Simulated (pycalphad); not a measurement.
CALPHAD calculation (pycalphad, COST 507 light-alloy database (1999)), 1 atm. The database dates from 1999; later assessments differ in places, in temperatures and in the compounds included. Diffusion is slow at the low end, where real alloys seldom reach equilibrium.

Question: How does the equilibrium phase assembly of Mg-0.95Cu-9.48Zn (at.%) change on cooling from 1050 K to 350 K?

Answer: 
| T (K) | phases above | phases below |
|---|---|---|
| 835.0 | liquid | hcp + liquid |
| 682.8 | hcp + liquid | hcp + LAVES_C15 + liquid |
| 678.2 | hcp + LAVES_C15 + liquid | hcp + LAVES_C36 + liquid |
| 641.8 | hcp + LAVES_C36 + liquid | hcp + LAVES_C36 + MGZN |
| 615.7 | hcp + LAVES_C36 + MGZN | hcp + MGZN |
Changes were sought between steps of 20 K, so a narrower field can be missed.

Database names, with the compositions (at.%) that they take in these runs: LAVES_C36: Zn 51-54 Mg 34 Cu 12-16; MGZN: Mg 48 Zn 46 Cu 5.
